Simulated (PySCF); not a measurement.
Cl2GeH, SMILES [Cl][GeH][Cl] (connectivity only; charge and spin as stated), charge +1, multiplicity 1.

Geometry optimised at ωB97X-D3(BJ)/def2-TZVP. The spin state was assumed, not searched. The isomer is the one that the SMILES or the coordinates give; other isomers of the formula were not compared.

The numbers are results of TDA-ωB97X/def2-SVPD (PySCF), not measurements.

Vertical excitations.  State labels are in the subgroup C2v.

Computed excitation energies, oscillator strengths and character:
```
state  symmetry  energy (eV)  λ (nm)      f                            main pairs
-----  --------  -----------  ------  -----  ------------------------------------
S1           A2         5.41     229  0.000                        HOMO→LUMO 99 %
S2           B1         5.56     223  0.001                      HOMO−2→LUMO 99 %
S3           B2         6.17     201  0.057    HOMO−1→LUMO 80 %, HOMO→LUMO+1 15 %
S4           A2         6.82     182  0.000                    HOMO−1→LUMO+1 97 %
S5           B2         6.88     180  0.069                      HOMO→LUMO+1 78 %
S6           A1         7.01     177  0.007  HOMO−2→LUMO+1 65 %, HOMO−3→LUMO 31 %
S7           A1         7.32     169  0.068  HOMO−3→LUMO 60 %, HOMO−2→LUMO+1 28 %
S8           B1         7.75     160  0.014  HOMO−3→LUMO+1 73 %, HOMO−5→LUMO 21 %
S9           A2         7.85     158  0.000                      HOMO−4→LUMO 98 %
S10          B1         7.88     157  0.017  HOMO−5→LUMO 78 %, HOMO−3→LUMO+1 20 %
T1           A2         5.26     236      0                        HOMO→LUMO 98 %
T2           B2         5.28     235      0                      HOMO−1→LUMO 98 %
T3           B1         5.33     232      0                      HOMO−2→LUMO 98 %
T4           A1         6.07     204      0                      HOMO−3→LUMO 96 %
```
Triplets are in the Tamm–Dancoff approximation.
